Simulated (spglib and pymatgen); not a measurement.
Space group I-4m2 (No. 119); a = b = 4.023 Å, c = 10.377 Å, α = β = γ = 90.00°

```json
[
 {"atom": "La", "site": "2a", "symmetry": "-4m2", "x": "0.0000", "y": "0.0000", "z": "0.0000"},
 {"atom": "Mn", "site": "2d", "symmetry": "-4m2", "x": "0.5000", "y": "0.0000", "z": "0.2500"},
 {"atom": "Fe", "site": "2c", "symmetry": "-4m2", "x": "0.0000", "y": "0.5000", "z": "0.2500"},
 {"atom": "Si", "site": "4e", "symmetry": "2mm.", "x": "0.0000", "y": "0.0000", "z": "0.3687"}
]
```

Decompose the zone-centre vibrations into irreducible representations and say which are IR or Raman active.

Point group -42m, 5 atoms in the primitive cell, 15 modes. Γ = A1 + 4B2 + 5E. Acoustic: B2 + E. IR active: 3B2 + 4E. Raman active: A1 + 3B2 + 4E. Silent: none. (Labels as in phonopy's character tables, standard setting.)

The structure is the DFT-relaxed one (GGA, GGA+U or r2SCAN) of Materials Project entry mp-1222805. By spglib and pymatgen, symprec 0.01 Å.
